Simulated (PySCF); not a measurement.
Vertical excitations of a molecule C4H7BO from TDDFT-PBE/def2-SVPD (PySCF), as energy in eV (oscillator strength): 5.34 (0.000), 5.74 (0.143), 5.85 (0.000), 6.10 (0.001), 6.33 (0.018), 6.51 (0.001), 6.88 (0.000), 6.97 (0.001), 6.99 (0.061), 7.38 (0.005). Lowest triplet (TDA): 4.06 eV. Coordinates come from a PBE0-D3(BJ)/def2-SVP optimisation. The values are those of a single conformer.

**Question.** Which molecule gave these data?
(A) C#CCB(C)O
(B) CCB1C=CO1
(C) CB1C=COC1
(D) CC1=CB(O)C1

**Answer.** D, CC1=CB(O)C1
